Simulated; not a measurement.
A set of related cells and their density of states at the Fermi level.

Cell A: a slab of Nb (bcc, Im-3m) cut along (110), 4 atoms, rhombic cell of 2.87 Å (7.8 Å²), symmetry Cmme within 0.02 Å, 6.8 Å thick under 16 Å of vacuum, in-plane vectors held at the crystal's; planes from bottom to top: Nb × 4; all atoms within 0.5 Å of the crystal's sites, in a cell too small to show a reconstruction; spin state with PBE: run without spin, k-point mesh 17×17×1.
```xyz
4
Lattice="2.8678 0.0000 0.0000 0.9559 2.7038 0.0000 0.0000 0.0000 23.0247" Properties=species:S:1:pos:R:3 pbc="T T T"
Nb     0.9559     0.6760     8.1049
Nb     2.8678     2.0279    10.3290
Nb     0.9559     0.6760    12.6957
Nb     2.8678     2.0279    14.9198
```

Cell B: a slab of Nb (bcc, Im-3m) cut along (110), 9 atoms, rhombic cell of 2.87 Å (7.8 Å²), symmetry Cmmm within 0.02 Å, 18.5 Å thick under 16 Å of vacuum, in-plane vectors held at the crystal's; planes from bottom to top: Nb × 9; all atoms within 0.5 Å of the crystal's sites, in a cell too small to show a reconstruction; spin state with PBE: run without spin, k-point mesh 17×17×1.
```
Nb
1.0
    2.86782     0.00000     0.00000
    0.95594     2.70380     0.00000
    0.00000     0.00000    34.73250
Nb
9
Direct
  0.25000   0.25000   0.23331
  0.75000   0.75000   0.29770
  0.25000   0.25000   0.36548
  0.75000   0.75000   0.43263
  0.25000   0.25000   0.50000
  0.75000   0.75000   0.56737
  0.25000   0.25000   0.63452
  0.75000   0.75000   0.70230
  0.25000   0.25000   0.76669
```

Plane-wave PAW calculations with the program, its PAW set soft_1, cutoff 420 eV, 500 eV for r2SCAN. The structures are at rest with PBE, within the held lattices; other levels are single points on them. Neutral cells; Fermi-Dirac smearing of at most 0.10 eV in the solids, energies taken to zero width. The lattices are those relaxed with PBE, so at other levels the solids can be strained, which adds to the spread. The structures are the rest points that the relaxations reached, not proven lowest. No correction for cell size. The runs are scalar-relativistic, without spin-orbit coupling. A dispersion term ran beside these levels; it doesn't touch the electrons. Both spins, broadened by a Gaussian of 0.2 eV on the run's mesh.

### Question
What does r2SCAN give for the density of states at the Fermi level of each cell (states/eV per atom)?

### Answer
```csv
cell,r2SCAN
A,1.3
B,1.4
```

With r2SCAN the value of B exceeds that of A by 0.1 states/eV per atom.

### Question
How do the other levels compare?

### Answer
```csv
system,PBE
A,1.4
B,1.5
```

With PBE the value of B exceeds that of A by 0.1 states/eV per atom.
